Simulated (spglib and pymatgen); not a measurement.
An unreduced description of a crystal follows.

```cif
data_CaO6Sr2W
_chemical_formula_sum 'Ca1 O6 Sr2 W1'
_space_group_name_H-M_alt 'P 1'
_space_group_IT_number 1
_cell_length_a 5.90471
_cell_length_b 13.32764
_cell_length_c 5.90471
_cell_angle_alpha 153.710
_cell_angle_beta 120.785
_cell_angle_gamma 47.135
loop_
_space_group_symop_operation_xyz
  'x, y, z'
loop_
_atom_site_label
_atom_site_type_symbol
_atom_site_fract_x
_atom_site_fract_y
_atom_site_fract_z
_atom_site_occupancy
Ca1 Ca 0.06552 0.54347 0.17957 1
O1 O 0.06552 0.81207 0.44817 1
O2 O 0.19700 0.74993 0.93043 1
O3 O 0.60992 0.20553 0.71015 1
O4 O 0.93404 0.33701 0.42871 1
O5 O 0.06552 0.27487 0.91097 1
O6 O 0.52112 0.88141 0.64899 1
Sr1 Sr 0.56552 0.29347 0.42957 1
Sr2 Sr 0.56552 0.79347 0.92957 1
W1 W 0.06552 0.04347 0.67957 1
```

Problem. Determine the space group and list the independent atoms.

Solution. Tetragonal, point group 4/m, Pearson symbol tI20; the primitive cell holds 10 atoms. Sites, in one of the equivalent choices of origin:

Space group I4/m (No. 87); a = b = 5.8345 Å, c = 8.4487 Å, α = β = γ = 90.00°

```csv
atom,site,symmetry,x,y,z
Sr,4d,-4..,0.0000,0.5000,0.2500
Ca,2b,4/m..,0.0000,0.0000,0.5000
W,2a,4/m..,0.0000,0.0000,0.0000
O,8h,m..,0.2935,0.1621,0.0000
O,4e,4..,0.0000,0.0000,0.2314
```

The structure is the DFT-relaxed one (GGA, GGA+U or r2SCAN) of Materials Project entry mp-1078671. (spglib and pymatgen; tolerance 0.01 Å.)
